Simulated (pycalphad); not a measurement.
CALPHAD calculation (pycalphad, COST 507 light-alloy database (1999)), 1 atm. The data set is of 1999 and partly superseded. Not assessed as a whole: an extrapolation from subsystems, which can miss ternary compounds. Amounts are mole fractions of atoms.

Task: Give the equilibrium state of Ti-13.9Fe-8.102Mn (wt.%) at 800 K.

Result: 
```
T = 800.00 K, P = 101325 Pa, N = 1 mol of atoms
G = -39034 J/mol, H = 13746 J/mol, S = 65.98 J/(mol K)  (SER reference)
chemical potentials (J/mol): Ti -32620, Fe -73212, Mn -52201
phase             fraction      x(Ti)      x(Fe)      x(Mn)
BCC_A2              0.9271     0.8292     0.0963     0.0745
FETI                0.0586     0.5000     0.5000       none
LAVES_C14           0.0143     0.4389     0.3023     0.2588
```

Task: Give the equilibrium state of Ti-13.9Fe-8.102Mn (wt.%) at 875 K.

Result: bcc, fraction 0.973, with 12.7 Fe, 8.3 Mn wt.%; FETI, fraction 0.027, with 53.8 Fe, no Mn wt.%.

Database names, with the compositions (at.%) that they take in these runs: FETI: Ti 50 Fe 50; LAVES_C14: Ti 35-44 Mn 26-40 Fe 25-30. BCC_A2 is bcc. An entry "none" or "no" means that the model of the phase leaves that element out.
